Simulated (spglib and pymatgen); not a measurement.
Space group Pnma (No. 62); a = 8.4300 Å, b = 16.7231 Å, c = 8.5158 Å, α = β = γ = 90.00°

```json
[
 {"atom": "Ba", "site": "4c", "symmetry": ".m.", "x": "0.2456", "y": "0.2500", "z": "0.5039"},
 {"atom": "Ba", "site": "8d", "symmetry": "1", "x": "0.0724", "y": "0.1021", "z": "0.1670"},
 {"atom": "Ba", "site": "8d", "symmetry": "1", "x": "0.0916", "y": "0.6032", "z": "0.3418"},
 {"atom": "P", "site": "4c", "symmetry": ".m.", "x": "0.1461", "y": "0.2500", "z": "0.9116"},
 {"atom": "P", "site": "4c", "symmetry": ".m.", "x": "0.3397", "y": "0.2500", "z": "0.1010"},
 {"atom": "P", "site": "8d", "symmetry": "1", "x": "0.2460", "y": "0.0528", "z": "0.5074"}
]
```

**Question.** List the spots of the zero-order Laue zone for the beam along [101].

**Answer.** one of each Friedel pair, out to 0.50 1/Å (kinematic intensities, thin crystal, no double diffraction; above 0.5 % of the strongest):

| hkl | g (1/Å) | d (Å) | I (%) |
|---|---|---|---|
| 040 | 0.239 | 4.181 | 14 |
| 1 3 -1 | 0.245 | 4.081 | 3.9 |
| 1 -3 -1 | 0.245 | 4.081 | 3.9 |
| 2 0 -2 | 0.334 | 2.996 | 35 |
| 1 5 -1 | 0.342 | 2.920 | 7.4 |
| 1 -5 -1 | 0.342 | 2.920 | 7.4 |
| 060 | 0.359 | 2.787 | 100 |
| 2 4 -2 | 0.411 | 2.435 | 0.7 |
| 2 -4 -2 | 0.411 | 2.435 | 0.7 |
| 1 7 -1 | 0.451 | 2.219 | 3.3 |
| 1 -7 -1 | 0.451 | 2.219 | 3.3 |
| 080 | 0.478 | 2.090 | 18 |
| 2 6 -2 | 0.490 | 2.041 | 9.7 |
| 2 -6 -2 | 0.490 | 2.041 | 9.7 |
| 3 0 -3 | 0.501 | 1.997 | 0.9 |

Structure: Materials Project mp-17566, relaxed with DFT. Analysis: spglib and pymatgen, 0.01 Å.
